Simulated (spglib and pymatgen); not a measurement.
Space group P6₃/mmc (No. 194); a = 4.362 Å, b = 4.362 Å, c = 7.033 Å, α = 90.00°, β = 90.00°, γ = 120.00°

```
atom  site  symmetry       x       y       z
----  ----  --------  ------  ------  ------
Be      2a      -3m.  0.0000  0.0000  0.0000
Be      6h       mm2  0.3428  0.1714  0.2500
V       4f       3m.  0.3333  0.6667  0.0671
```

### Question
Decompose the zone-centre vibrations into irreducible representations and say which are IR or Raman active.

### Answer
Point group 6/mmm, 12 atoms in the primitive cell, 36 modes. Γ = 2A1g + A2g + 2B1g + 2E1g + 3E2g + 3A2u + B1u + 3B2u + 4E1u + 3E2u. Acoustic: A2u + E1u. IR active: 2A2u + 3E1u. Raman active: 2A1g + 2E1g + 3E2g. Silent: A2g + 2B1g + B1u + 3B2u + 3E2u. (Labels as in phonopy's character tables, standard setting.)

Coordinates from mp-11281 of the Materials Project (computed, not measured). Analysis: spglib and pymatgen, 0.01 Å.
